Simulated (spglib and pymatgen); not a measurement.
Simulated powder pattern, Co Kα, λ = 1.79026 Å (kinematic, ideal powder, no thermal factors, no anomalous dispersion; the 14 strongest lines at most, above 1 %, up to 2θ = 90°):

```csv
2θ (°),I/Imax (%)
18.20,45
21.55,24
27.04,90
32.59,43
33.90,25
37.58,19
37.75,100
39.41,26
39.62,21
40.49,17
52.20,21
55.75,28
61.59,26
70.66,17
```

**Question.** To which candidate does the pattern belong?
A. NaEuGeO4, Pnma (No. 62), a = 11.7634 Å, b = 6.6687 Å, c = 5.3795 Å, α = β = γ = 90.00°
B. NaLuGeO4, Pnma (No. 62), a = 11.3207 Å, b = 6.3806 Å, c = 5.2825 Å, α = β = γ = 90.00°
C. NaTbGeO4, Pnma (No. 62), a = 11.5678 Å, b = 6.5404 Å, c = 5.3425 Å, α = β = γ = 90.00°
D. NaFe(GeO3)2, C2/c (No. 15), a = 10.1955 Å, b = 9.0345 Å, c = 5.5943 Å, α = γ = 90.00°, β = 107.81°

**Answer.** B, NaLuGeO4, Pnma (No. 62), a = 11.3207 Å, b = 6.3806 Å, c = 5.2825 Å, α = β = γ = 90.00°

Other candidates: NaTbGeO4, DFT-relaxed, Materials Project mp-16927; NaFe(GeO3)2, DFT-relaxed, Materials Project mp-22614; NaEuGeO4, DFT-relaxed, Materials Project mp-1019727.

The structure is the DFT-relaxed one (GGA, GGA+U or r2SCAN) of Materials Project entry mp-6712. By spglib and pymatgen, symprec 0.01 Å.
